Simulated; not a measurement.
Defect: interstitial Li in In2Si2O7 (C2/m), charge state +1. Calculation: PBE, PAW (plane waves to 420 eV).

88-site cell at the relaxed PBE lattice, the Γ point alone, smearing 0.01 eV, spin-restricted, no finite-size correction. Energies are static. The charge state is imposed; whether it is stable for some Fermi level was not computed. Sites that were not tried may lie lower.

One image of a converged migration path:

```xyz
89
Lattice="13.4404 0.0000 -0.0147 0.0000 8.7453 0.0000 -2.1269 0.0000 9.2850" Properties=species:S:1:pos:R:3 pbc="T T T"
In     3.3600     1.6921     0.0470
In     2.2912     1.6741     4.6424
In    10.0516     1.6889    -0.0493
In     8.9634     1.6934     4.6289
In     3.3597     7.0508     0.0475
In     2.2916     7.0686     4.6419
In    10.0524     7.0537    -0.0495
In     8.9628     7.0491     4.6286
Si     1.0512    -0.0007     1.8864
Si     0.0393    -0.0015     6.6068
Si     7.7586    -0.0017     1.8861
Si     6.6568    -0.0011     6.5192
Si     4.6236    -0.0008     2.7606
Si     3.5243    -0.0017     7.3996
Si    11.3439    -0.0016     2.6305
Si    10.2697    -0.0007     7.3963
O      4.2996     7.3894     3.6445
O      3.2345     7.3831     8.2834
O     11.1075     7.4504     3.6577
O      9.9700     7.3800     8.2518
O      1.3488     1.3697     1.0192
O      0.2227     1.3320     5.6483
O      8.0536     1.3582     0.9984
O      6.9864     1.3533     5.6367
O      1.3490     7.3733     1.0209
O      0.2215     7.4110     5.6477
O      8.0536     7.3847     0.9964
O      6.9875     7.3891     5.6381
O      4.3006     1.3539     3.6454
O      3.2345     1.3596     8.2821
O     11.1064     1.2920     3.6572
O      9.9699     1.3631     8.2533
O     -0.5407     0.0001     2.2236
O     -1.5851     0.0000     6.9410
O      6.1984    -0.0029     2.3526
O      5.0885    -0.0020     6.9350
O      3.7867    -0.0008     1.3512
O      2.6515    -0.0019     5.9992
O     10.4814    -0.0017     1.2620
O      9.5592    -0.0010     5.9014
O      1.8133    -0.0007     3.3394
O      0.7946    -0.0015     8.0336
O      8.6191    -0.0019     3.2977
O      7.5267    -0.0012     7.9122
In    -0.0040     6.0423     0.0030
In    -1.0478     5.9881     4.6291
In     6.7047     6.0458    -0.0057
In     5.6310     6.0447     4.6404
In    -0.0040     2.7013     0.0029
In    -1.0476     2.7543     4.6292
In     6.7046     2.6964    -0.0055
In     5.6309     2.6990     4.6409
Si     4.3935     4.3704     1.9106
Si     3.3182     4.3729     6.5426
Si    11.0911     4.3727     1.8632
Si    10.0436     4.3701     6.5151
Si     1.2522     4.3705     2.7432
Si     0.1879     4.3731     7.4067
Si     7.9579     4.3724     2.7279
Si     6.8992     4.3700     7.3623
O      0.9423     3.0152     3.6392
O     -0.1128     3.0073     8.2793
O      7.6520     3.0116     3.6108
O      6.5886     3.0098     8.2422
O      4.7013     5.7311     1.0339
O      3.6210     5.7347     5.6580
O     11.3989     5.7410     0.9940
O     10.3458     5.7323     5.6168
O      4.7035     3.0105     1.0333
O      3.6171     3.0093     5.6599
O     11.3948     3.0035     0.9946
O     10.3494     3.0088     5.6165
O      0.9442     5.7269     3.6382
O     -0.1164     5.7376     8.2804
O      7.6481     5.7324     3.6114
O      6.5926     5.7304     8.2423
O      2.8187     4.3659     2.3240
O      1.7447     4.3815     6.9523
O      9.5344     4.3803     2.3246
O      8.4727     4.3630     6.9381
O      0.4206     4.3711     1.3268
O     -0.6485     4.3716     5.9855
O      7.1453     4.3716     1.3066
O      6.0728     4.3712     5.9482
O      5.2124     4.3709     3.3284
O      4.1389     4.3717     7.9627
O     11.9287     4.3715     3.2805
O     10.8623     4.3713     7.9404
Li    -1.8277    -0.0009     5.0326
```
Cell charge +1.

**Question.** Which atoms (counted from 1) feel the largest forces?

**Answer.** 
```csv
atom,element,Fx,Fy,Fz (eV/Å)
89,Li,-0.64,0.00,0.26
40,O,0.12,0.00,-0.02
33,O,0.03,0.00,-0.07
10,Si,0.03,0.01,-0.05
26,O,0.04,-0.03,0.02
```
